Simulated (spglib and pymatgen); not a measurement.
```cif
data_Gd2O8Ta2
_chemical_formula_sum 'Gd2 Ta2 O8'
_space_group_name_H-M_alt 'P2/c'
_space_group_IT_number 13
_space_group_name_Hall '-P 2yc'
_cell_length_a 5.17142
_cell_length_b 5.51137
_cell_length_c 5.36266
_cell_angle_alpha 90.000
_cell_angle_beta 96.639
_cell_angle_gamma 90.000
loop_
_atom_site_label
_atom_site_type_symbol
_atom_site_symmetry_multiplicity
_atom_site_Wyckoff_symbol
_atom_site_fract_x
_atom_site_fract_y
_atom_site_fract_z
_atom_site_occupancy
Gd1 Gd 2 e 0.00000 0.23447 0.75000 1
Ta1 Ta 2 f 0.50000 0.30804 0.25000 1
O1 O 4 g 0.72929 0.43770 0.00858 1
O2 O 4 g 0.25350 0.08615 0.10312 1
```

**Question.** Treat the ions as point charges Gd +3, Ta +5, O -2: what are the Madelung potentials and the lattice sum per formula unit?

**Answer.** Ewald energy -271.60 eV per GdTaO4 (-26205 kJ/mol). Potentials: Gd (2e) -32.23 V, Ta (2f) -50.88 V, O (4g at 0.729, 0.438, 0.009) 25.54 V, O (4g at 0.254, 0.086, 0.103) 22.49 V (zero of potential: the cell average). This is the point-charge term alone, without repulsion, polarisation or covalency.

Structure: Materials Project mp-4875, relaxed with DFT. Analysis: spglib and pymatgen, 0.01 Å.
